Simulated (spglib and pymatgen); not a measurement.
## GdZnSi structure problem

A powder of GdZnSi is hexagonal.

Simulated powder pattern, Cu Kα, λ = 1.54184 Å (kinematic, ideal powder, no thermal factors, no anomalous dispersion; the 18 strongest lines at most, above 1 %, up to 2θ = 90°):

```tsv
2θ (°)	I/Imax (%)
21.61	3.0
25.03	29
33.30	100
44.04	11
44.08	34
49.60	2.4
51.32	8.6
51.36	4.3
56.35	22
64.07	22
69.92	3.4
69.95	3.4
74.12	9.6
74.19	19
81.08	5.6
86.46	4.0
```

Q: Assign Miller indices and find the cell.

A: Centring P, a = b = 4.109 Å, c = 4.113 Å, α = β = 90.00°, γ = 120.00°. Lines: 21.61° (0001), 25.03° (1 0 -1 0), 33.30° (1 0 -1 1), 44.04° (0002), 44.08° (1 1 -2 0), 49.60° (1 1 -2 1), 51.32° (1 0 -1 2), 51.36° (2 0 -2 0), 56.35° (2 0 -2 1), 64.07° (1 1 -2 2), 69.92° (2 0 -2 2), 69.95° (2 1 -3 0), 74.12° (1 0 -1 3), 74.19° (2 1 -3 1), 81.08° (3 0 -3 0), 86.46° (2 1 -3 2). The structure behind the pattern has space group P-6m2 (No. 187); the lines alone need not fix it.

Coordinates from mp-1224549 of the Materials Project (computed, not measured). Analysis: spglib and pymatgen, 0.01 Å.
